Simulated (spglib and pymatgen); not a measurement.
GaH₆N₂F₃ in C2/m

```cif
data_H12F6Ga2N4
_chemical_formula_sum 'Ga2 H12 N4 F6'
_space_group_name_H-M_alt 'C2/m'
_space_group_IT_number 12
_space_group_name_Hall '-C 2y'
_cell_length_a 10.06105
_cell_length_b 4.02875
_cell_length_c 7.10089
_cell_angle_alpha 90.000
_cell_angle_beta 133.147
_cell_angle_gamma 90.000
loop_
_atom_site_label
_atom_site_type_symbol
_atom_site_symmetry_multiplicity
_atom_site_Wyckoff_symbol
_atom_site_fract_x
_atom_site_fract_y
_atom_site_fract_z
_atom_site_occupancy
Ga1 Ga 2 d 0.00000 0.50000 0.50000 1
H1 H 4 i 0.17244 0.00000 0.04459 1
H2 H 8 j 0.17115 0.20396 0.24499 1
N1 N 4 i 0.22444 0.00000 0.22903 1
F1 F 4 i 0.00685 0.50000 0.23573 1
F2 F 2 c 0.50000 0.50000 0.50000 1
```

Problem. Decompose the zone-centre vibrations into irreducible representations and say which are IR or Raman active.

Solution. Point group 2/m, 12 atoms in the primitive cell, 36 modes. Γ = 9Ag + 6Bg + 8Au + 13Bu. Acoustic: Au + 2Bu. IR active: 7Au + 11Bu. Raman active: 9Ag + 6Bg. Silent: none. (Labels as in phonopy's character tables, standard setting.)

Structure: Materials Project mp-1224894, relaxed with DFT. Analysis: spglib and pymatgen, 0.01 Å.
